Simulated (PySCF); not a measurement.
Gas-phase reaction: 2 InF3 + O ⇌ In2O + 6 F

Method: PySCF energies (xtb for GFN2) plus ideal-gas RRHO corrections (1 bar). † marks an energy on the PBE0/def2-TZVP geometry and frequencies; other levels use their own. CCSD(T) freezes the core. Open shells (unrestricted): O (multiplicity 3, electronic degeneracy 9), F (multiplicity 2, electronic degeneracy 6); the rest are closed-shell singlets. GFN2 has no spin-polarisation term. Spin-orbit splitting is ignored; it lowers the true energy and changes the entropy of O, F. B3LYP is the form with VWN-RPA correlation. In: scalar-relativistic def2 core potential, no spin-orbit coupling. CCSD(T) isn't extrapolated to the basis-set limit; its ΔH°(298 K) is 1517.0 kJ in def2-SVP and 1592.9 kJ in def2-TZVPP. The harmonic model lacks anharmonicity and excited electronic states, which grow with temperature; levels with a mode under 35 cm⁻¹ are left out. Soft modes under 120 cm⁻¹ make the harmonic entropy rough for In2O.

ΔH° and ΔS° at 298 K: B3LYP/def2-TZVP† 1580 kJ, 486 J/K; CCSD(T)/def2-SVP† 1517 kJ, 486 J/K; GFN2-xTB 1092 kJ, 435 J/K; M06-2X/def2-TZVP† 1660 kJ, 486 J/K; PBE/def2-SVP 1670 kJ, 486 J/K; PBE0/def2-QZVP† 1614 kJ, 486 J/K.

With the heat capacities included, give log10 K (1 bar) at 500, 600, 1200, 1600, 1800 K from B3LYP/def2-TZVP†, CCSD(T)/def2-SVP†, GFN2-xTB, M06-2X/def2-TZVP†, PBE/def2-SVP, PBE0/def2-QZVP†.


| T (K) | B3LYP/def2-TZVP† | CCSD(T)/def2-SVP† | GFN2-xTB | M06-2X/def2-TZVP† | PBE/def2-SVP | PBE0/def2-QZVP† |
|---|---|---|---|---|---|---|
| 500 | -139.6 | -133.0 | -91.4 | -147.9 | -149.0 | -143.1 |
| 600 | -112.0 | -106.5 | -72.4 | -119.0 | -119.9 | -115.0 |
| 1200 | -43.0 | -40.3 | -24.8 | -46.5 | -47.0 | -44.5 |
| 1600 | -25.8 | -23.7 | -12.9 | -28.4 | -28.8 | -26.9 |
| 1800 | -20.0 | -18.2 | -8.9 | -22.3 | -22.7 | -21.0 |
